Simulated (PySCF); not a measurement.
Gas-phase reaction: 2 NH3 + SiH2(NH2)2 → Si(NH2)4 + 4 H

Computed with PySCF and rigid-rotor harmonic-oscillator thermochemistry at 1 bar. † marks an energy on the PBE0/def2-TZVP geometry and frequencies; other levels use their own. CCSD(T) freezes the core. Open shells (unrestricted): H (multiplicity 2); the rest are closed-shell singlets. No R ln 2 is added for the mirror-image form of SiH2(NH2)2. SiH2(NH2)2, Si(NH2)4: computed as isolated molecules; such fragments, hydroxides, amides, oligomers or adducts are transient or little studied in the gas. CCSD(T) isn't extrapolated to the basis-set limit. The harmonic model lacks anharmonicity and excited electronic states, which grow with temperature; levels with a mode under 35 cm⁻¹ are left out. Internal rotation in SiH2(NH2)2, Si(NH2)4 is treated as a harmonic vibration of one conformer, which makes the entropy rough.

ΔH° and ΔS° at 298 K: BLYP/def2-TZVP† 762 kJ, 120 J/K; CCSD(T)/def2-SVP† 722 kJ, 120 J/K; HF/def2-TZVP† 551 kJ, 120 J/K; M06-2X/def2-TZVP† 706 kJ, 120 J/K; PBE/def2-SVP 711 kJ, 126 J/K.

**Question.** With the heat capacities included, give log10 K (1 bar) at 600, 800, 1200, 2000, 2500 K from BLYP/def2-TZVP†, CCSD(T)/def2-SVP†, HF/def2-TZVP†, M06-2X/def2-TZVP†, PBE/def2-SVP.

**Answer.** 
| T (K) | BLYP/def2-TZVP† | CCSD(T)/def2-SVP† | HF/def2-TZVP† | M06-2X/def2-TZVP† | PBE/def2-SVP |
|---|---|---|---|---|---|
| 600 | -59.4 | -55.9 | -41.0 | -54.5 | -54.7 |
| 800 | -42.3 | -39.7 | -28.5 | -38.6 | -38.7 |
| 1200 | -24.8 | -23.1 | -15.6 | -22.4 | -22.3 |
| 2000 | -10.5 | -9.5 | -5.0 | -9.0 | -8.9 |
| 2500 | -6.1 | -5.2 | -1.7 | -4.9 | -4.7 |
